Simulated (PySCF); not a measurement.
Level of theory: B3LYP-D3(BJ)/def2-TZVP (PySCF). All species are isolated molecules in the gas phase. One relaxed conformer stands for a flexible species; it need not be the lowest. B3LYP has the VWN-RPA correlation part, as in Gaussian. Excitations are Tamm–Dancoff values on a coarser integration grid. The basis has no diffuse functions, so Rydberg states are missing or too high.

Reference species (SMILES): `CC` (neutral, multiplicity 1).

```json
{
 "HOMO": "-9.41 eV",
 "S1 oscillator strength": "0.000",
 "S1 excitation (TDA)": "9.35 eV"
}
```

Changed species: `CCC(F)F` (C–C–C–F torsion 179°) (X = difluoromethyl; the reference has X = H).

Q: Predict the effect on the HOMO, S1 oscillator strength and S1 excitation (TDA).

A: the HOMO rises by 0.18 eV, to -9.23 eV; the S1 oscillator strength is nearly the same; the S1 excitation (TDA) drops by 0.19 eV, to 9.16 eV.
